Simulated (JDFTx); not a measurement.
An input for a modified build of JDFTx (Co(100), linear PCM (GLSSA13), water, 1 M NaF; bohr, hartree) and the course of its log:

```
lattice \
  4.6946188891 0.0000000000 0.0000000000 \
  0.0000000000 4.6946188891 0.0000000000 \
  0.0000000000 0.0000000000 43.4637008664
coords-type Lattice
ion Co 0.0000000000 0.0000000000 -0.1527526090 0
ion Co 0.5000000000 0.5000000000 -0.0763763040 0
ion Co 0.0000000000 0.0000000000 0.0000000000 0
ion Co 0.5000000000 0.5000000000 0.0763763040 0
ion Co 0.0000000000 0.0000000000 0.1527526090 0
ion-species pseudo/co_pbe_v1.2.upf
elec-cutoff 20 100
elec-ex-corr gga-PBE
coulomb-interaction Slab 001
coulomb-truncation-embed 0 0 0
kpoint-folding 10 10 1
elec-smearing Fermi 0.004
elec-n-bands 58
spintype z-spin
elec-initial-magnetization 8.5 no
initial-magnetic-moments Co 1.7 1.7 1.7 1.7 1.7
elec-initial-charge -0.0616
electronic-scf nIterations 100 energyDiffThreshold 1e-08 mixFraction 0.3
fluid LinearPCM
pcm-variant GLSSA13
fluid-solvent H2O
fluid-cation Na+ 1
fluid-anion F- 1
fluid-minimize nIterations 400 knormThreshold 1e-11
wavefunction read f0.wfns
elec-initial-eigenvals f0.eigenvals
fluid-initial-state f0.fluidState
dump-name f0_q0.$VAR
dump End State Ecomponents EigStats BandEigs Forces ElecDensity IonicPositions Fillings Kpoints Dtot FluidDebug BoundCharge FluidDensity
```

```
[one cycle in 5 is shown, and the last three; fluid-solver lines are left out]
	FillingsUpdate:  mu: -0.243144675  nElectrons: 84.938400  magneticMoment: [ Abs: 9.62210  Tot: +8.85212 ]
SCF: Cycle:  0   F: -741.709143084249263   dF: +1.710e+00   |Residual|: 5.895e-01   |deigs|: 2.738e-03
	FillingsUpdate:  mu: -0.210167272  nElectrons: 84.938400  magneticMoment: [ Abs: 9.47687  Tot: +8.79732 ]
SCF: Cycle:  5   F: -743.398393264491915   dF: -7.135e-03   |Residual|: 1.212e-01   |deigs|: 5.399e-03
	FillingsUpdate:  mu: -0.180048640  nElectrons: 84.938400  magneticMoment: [ Abs: 9.57416  Tot: +8.81731 ]
SCF: Cycle: 10   F: -743.421280755708267   dF: -3.132e-04   |Residual|: 5.772e-03   |deigs|: 5.118e-03
	FillingsUpdate:  mu: -0.172114967  nElectrons: 84.938400  magneticMoment: [ Abs: 9.60574  Tot: +8.83118 ]
SCF: Cycle: 15   F: -743.421467623901663   dF: -3.011e-05   |Residual|: 2.125e-03   |deigs|: 5.832e-04
	FillingsUpdate:  mu: -0.173835225  nElectrons: 84.938400  magneticMoment: [ Abs: 9.60241  Tot: +8.84066 ]
SCF: Cycle: 20   F: -743.421480305124987   dF: -1.308e-06   |Residual|: 4.383e-04   |deigs|: 1.159e-03
	FillingsUpdate:  mu: -0.173353808  nElectrons: 84.938400  magneticMoment: [ Abs: 9.60183  Tot: +8.84229 ]
SCF: Cycle: 25   F: -743.421482864607583   dF: -5.476e-07   |Residual|: 1.568e-04   |deigs|: 1.955e-04
	FillingsUpdate:  mu: -0.173530129  nElectrons: 84.938400  magneticMoment: [ Abs: 9.60121  Tot: +8.84147 ]
SCF: Cycle: 30   F: -743.421482951601547   dF: +1.220e-08   |Residual|: 1.311e-04   |deigs|: 2.977e-04
	FillingsUpdate:  mu: -0.173511529  nElectrons: 84.938400  magneticMoment: [ Abs: 9.60128  Tot: +8.84110 ]
SCF: Cycle: 35   F: -743.421482986821957   dF: -3.804e-08   |Residual|: 5.037e-05   |deigs|: 1.134e-04
	FillingsUpdate:  mu: -0.173496030  nElectrons: 84.938400  magneticMoment: [ Abs: 9.60133  Tot: +8.84108 ]
SCF: Cycle: 40   F: -743.421482977645042   dF: -1.449e-08   |Residual|: 6.503e-05   |deigs|: 1.050e-04
	FillingsUpdate:  mu: -0.173495683  nElectrons: 84.938400  magneticMoment: [ Abs: 9.60132  Tot: +8.84108 ]
SCF: Cycle: 45   F: -743.421482988673347   dF: -2.414e-08   |Residual|: 4.787e-05   |deigs|: 1.376e-05
	FillingsUpdate:  mu: -0.173509478  nElectrons: 84.938400  magneticMoment: [ Abs: 9.60132  Tot: +8.84108 ]
SCF: Cycle: 50   F: -743.421482972230365   dF: +6.772e-09   |Residual|: 6.772e-05   |deigs|: 1.862e-05
	FillingsUpdate:  mu: -0.173493530  nElectrons: 84.938400  magneticMoment: [ Abs: 9.60132  Tot: +8.84108 ]
SCF: Cycle: 55   F: -743.421482996177588   dF: +2.612e-09   |Residual|: 3.178e-05   |deigs|: 2.410e-06
	FillingsUpdate:  mu: -0.173496767  nElectrons: 84.938400  magneticMoment: [ Abs: 9.60132  Tot: +8.84108 ]
SCF: Cycle: 60   F: -743.421482999375598   dF: -5.658e-08   |Residual|: 1.812e-05   |deigs|: 1.046e-05
	FillingsUpdate:  mu: -0.173491287  nElectrons: 84.938400  magneticMoment: [ Abs: 9.60132  Tot: +8.84108 ]
SCF: Cycle: 65   F: -743.421482977235314   dF: +2.193e-08   |Residual|: 7.419e-05   |deigs|: 1.033e-05
	FillingsUpdate:  mu: -0.173496918  nElectrons: 84.938400  magneticMoment: [ Abs: 9.60132  Tot: +8.84109 ]
SCF: Cycle: 70   F: -743.421482998111628   dF: -6.686e-08   |Residual|: 2.824e-05   |deigs|: 2.647e-05
	FillingsUpdate:  mu: -0.173485205  nElectrons: 84.938400  magneticMoment: [ Abs: 9.60132  Tot: +8.84109 ]
SCF: Cycle: 75   F: -743.421482989874903   dF: -1.468e-08   |Residual|: 4.238e-05   |deigs|: 1.101e-05
	FillingsUpdate:  mu: -0.173499467  nElectrons: 84.938400  magneticMoment: [ Abs: 9.60132  Tot: +8.84109 ]
SCF: Cycle: 80   F: -743.421482995546626   dF: -2.628e-07   |Residual|: 4.285e-05   |deigs|: 2.782e-05
	FillingsUpdate:  mu: -0.173479657  nElectrons: 84.938400  magneticMoment: [ Abs: 9.60132  Tot: +8.84109 ]
SCF: Cycle: 85   F: -743.421482898582440   dF: +9.733e-08   |Residual|: 1.567e-04   |deigs|: 2.281e-05
	FillingsUpdate:  mu: -0.173515157  nElectrons: 84.938400  magneticMoment: [ Abs: 9.60132  Tot: +8.84109 ]
SCF: Cycle: 90   F: -743.421482976135621   dF: +1.337e-08   |Residual|: 6.654e-05   |deigs|: 2.989e-05
	FillingsUpdate:  mu: -0.173523543  nElectrons: 84.938400  magneticMoment: [ Abs: 9.60132  Tot: +8.84109 ]
SCF: Cycle: 95   F: -743.421482919354844   dF: +3.219e-08   |Residual|: 1.314e-04   |deigs|: 2.772e-05
	FillingsUpdate:  mu: -0.173485384  nElectrons: 84.938400  magneticMoment: [ Abs: 9.60132  Tot: +8.84109 ]
SCF: Cycle: 97   F: -743.421482886870081   dF: +1.093e-07   |Residual|: 1.544e-04   |deigs|: 1.380e-05
	FillingsUpdate:  mu: -0.173502392  nElectrons: 84.938400  magneticMoment: [ Abs: 9.60132  Tot: +8.84109 ]
SCF: Cycle: 98   F: -743.421482991730727   dF: -1.049e-07   |Residual|: 5.470e-05   |deigs|: 1.748e-05
	FillingsUpdate:  mu: -0.173490440  nElectrons: 84.938400  magneticMoment: [ Abs: 9.60132  Tot: +8.84109 ]
SCF: Cycle: 99   F: -743.421482995826182   dF: -4.095e-09   |Residual|: 4.521e-05   |deigs|: 1.279e-05
SCF: None of the convergence criteria satisfied after 100 iterations.
IonicMinimize: Iter:   0  F: -743.421482995826182  |grad|_K:  0.000e+00
IonicMinimize: Converged (|grad|_K<1.000000e-04).
```

This run gave no converged result. The loop ran out of cycles short of its threshold. It has stalled and not diverged: the last ten energies span 1e-07 Ha, so the total is near its end, but levels, forces and charges aren't shown converged.
